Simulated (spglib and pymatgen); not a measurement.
## SiHg$_{4}$S$_{6}$ in Cc

Space group Cc (No. 9); a = 12.6687 Å, b = 7.2782 Å, c = 12.6797 Å, α = γ = 90.00°, β = 110.33°

```csv
atom,site,symmetry,x,y,z
Si,4a,1,0.0953,0.2280,0.8968
Hg,4a,1,0.0285,0.3076,0.3050
Hg,4a,1,0.1583,0.0595,0.6515
Hg,4a,1,0.3434,0.1177,0.4577
Hg,4a,1,0.3230,0.4028,0.1456
S,4a,1,0.2151,0.2380,0.2662
S,4a,1,0.0263,0.0105,0.4446
S,4a,1,0.2742,0.2403,0.9493
S,4a,1,0.0258,0.7354,0.2180
S,4a,1,0.3384,0.2458,0.6457
S,4a,1,0.0472,0.5323,0.4703
```

Problem. Generate every atomic position in the conventional cell.

Solution. 44 atoms, in fractional coordinates:

```csv
atom,x,y,z
Si,0.0953,0.2280,0.8968
Si,0.0953,0.7720,0.3968
Si,0.5953,0.2720,0.3968
Si,0.5953,0.7280,0.8968
Hg,0.0285,0.3076,0.3050
Hg,0.0285,0.6924,0.8050
Hg,0.5285,0.1924,0.8050
Hg,0.5285,0.8076,0.3050
Hg,0.1583,0.0595,0.6515
Hg,0.1583,0.9405,0.1515
Hg,0.6583,0.4405,0.1515
Hg,0.6583,0.5595,0.6515
Hg,0.3434,0.1177,0.4577
Hg,0.3434,0.8823,0.9577
Hg,0.8434,0.3823,0.9577
Hg,0.8434,0.6177,0.4577
Hg,0.3230,0.4028,0.1456
Hg,0.3230,0.5972,0.6456
Hg,0.8230,0.0972,0.6456
Hg,0.8230,0.9028,0.1456
S,0.2151,0.2380,0.2662
S,0.2151,0.7620,0.7662
S,0.7151,0.2620,0.7662
S,0.7151,0.7380,0.2662
S,0.0263,0.0105,0.4446
S,0.0263,0.9895,0.9446
S,0.5263,0.4895,0.9446
S,0.5263,0.5105,0.4446
S,0.2742,0.2403,0.9493
S,0.2742,0.7597,0.4493
S,0.7742,0.2597,0.4493
S,0.7742,0.7403,0.9493
S,0.0258,0.2646,0.7180
S,0.0258,0.7354,0.2180
S,0.5258,0.2354,0.2180
S,0.5258,0.7646,0.7180
S,0.3384,0.2458,0.6457
S,0.3384,0.7542,0.1457
S,0.8384,0.2542,0.1457
S,0.8384,0.7458,0.6457
S,0.0472,0.4677,0.9703
S,0.0472,0.5323,0.4703
S,0.5472,0.0323,0.4703
S,0.5472,0.9677,0.9703
```

Coordinates from mp-17948 of the Materials Project (computed, not measured). Analysis: spglib and pymatgen, 0.01 Å.
